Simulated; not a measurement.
**Convergence study of the k-point mesh for NaI (I4mm, 2 atoms in the cell)**

```
CELL_PARAMETERS angstrom
      0.00000     3.24471     3.24471
      3.24471     0.00000     3.24471
      3.24471     3.24471     0.00000
ATOMIC_POSITIONS crystal
  Na 0.00771 0.00771 0.99229
  I  0.50000 0.50000 0.50000
```

Computed with LDA (PW92), default PAW files made with PBE (plane waves).

Base settings: basis.ecutwfc = 420 eV; kpoints.mp_grid.grid = 7 7 7; hamiltonian.xc = lda; hamiltonian.pseudopotentials = {kind: paw} (the program's default PAW files); scf.occupations.method = fermi_dirac; scf.occupations.width = 0.01 eV.

The second cell is the first with its lattice scaled by 0.98.

Only quantities that move along the ladder and can be compared are tabulated.

The count of work is k-points × plane waves × bands × iterations; it is no time. 

The starting cell has typed, rounded lattice constants, without a prior relaxation at this level. Its lattice was rescaled by up to half a per cent. One atom was moved a little off its site on purpose. Spin-orbit coupling is off. The program's pressure includes its estimate of the finite-basis (Pulay) stress.

```tsv
kpoints.mp_grid.grid	free energy less the last step's (meV/atom)	energy of the compressed cell less the first (meV/atom)	pressure (GPa)	gap on the mesh (eV)	count of work / last
2 2 2	224.51	15.13	0.60	3.184	0.0073
3 3 3	23.97	-11.80	-1.38	3.292	0.011
4 4 4	3.28	-15.73	-1.66	3.310	0.024
5 5 5	0.50	-16.39	-1.71	3.313	0.033
6 6 6	0.09	-16.53	-1.72	3.314	0.055
7 7 7	0.02	-16.56	-1.72	3.314	0.073
8 8 8	0.00	-16.56	-1.72	3.314	0.11
9 9 9	0.00	-16.56	-1.72	3.314	0.14
10 10 10	0.00	-16.56	-1.72	3.314	0.19
11 11 11	0.00	-16.56	-1.72	3.314	0.23
13 13 13	0.00	-16.56	-1.72	3.314	0.36
14 14 14	0.00	-16.56	-1.72	3.314	0.44
16 16 16	0.00	-16.56	-1.72	3.314	0.63
17 17 17	0.00	-16.56	-1.72	3.314	0.74
19 19 19	0.00	-16.56	-1.72	3.314	1.0
```

Coarsest kpoints.mp_grid.grid that holds the pressure within 0.05 GPa of the last step, with all finer ones: 5 5 5, at 0.033 of the last step's count of work; the step before is off by 0.06 GPa.

Coarsest kpoints.mp_grid.grid that holds the free energy within 1 meV/atom of the last step, with all finer ones: 5 5 5, at 0.033 of the last step's count of work; the step before is off by 3.3 meV/atom.

The energy difference between the two cells stays within 1 meV/atom of the last step's from 4 4 4 on, the total only from 5 5 5 on: much of the error is common to both cells and cancels.

Keys are those of the program.
